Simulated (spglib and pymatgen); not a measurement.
Simulated powder pattern, Fe Kα, λ = 1.93735 Å (kinematic, ideal powder, no thermal factors, no anomalous dispersion; the 14 strongest lines at most, above 1 %, up to 2θ = 90°):

```
2θ (°)  I/Imax (%)
------  ----------
26.95          6.8
31.41           15
43.44          6.9
50.49          100
50.67           99
55.56          2.6
58.32          4.1
58.51           33
59.42           63
75.62          3.3
78.51          4.2
88.22           47
88.72           12
89.27           12
```

Question: To which candidate does the pattern belong?
A. MoPt2, Immm (No. 71), a = 2.7575 Å, b = 3.9641 Å, c = 8.3130 Å, α = β = γ = 90.00°
B. Ge2Mo, I4/mmm (No. 139), a = b = 3.3202 Å, c = 8.1864 Å, α = β = γ = 90.00°
C. K2Pt, Fm-3m (No. 225), a = b = c = 7.5629 Å, α = β = γ = 90.00°
D. MoPt, Pmma (No. 51), a = 4.4766 Å, b = 2.7337 Å, c = 4.9584 Å, α = β = γ = 90.00°

Answer: A, MoPt2, Immm (No. 71), a = 2.7575 Å, b = 3.9641 Å, c = 8.3130 Å, α = β = γ = 90.00°

Other candidates: MoPt, DFT-relaxed, Materials Project mp-999502; Ge2Mo, DFT-relaxed, Materials Project mp-10201; K2Pt, DFT-relaxed, Materials Project mp-1062676.

The structure is the DFT-relaxed one (GGA, GGA+U or r2SCAN) of Materials Project entry mp-952. Analysis: spglib and pymatgen, 0.01 Å.
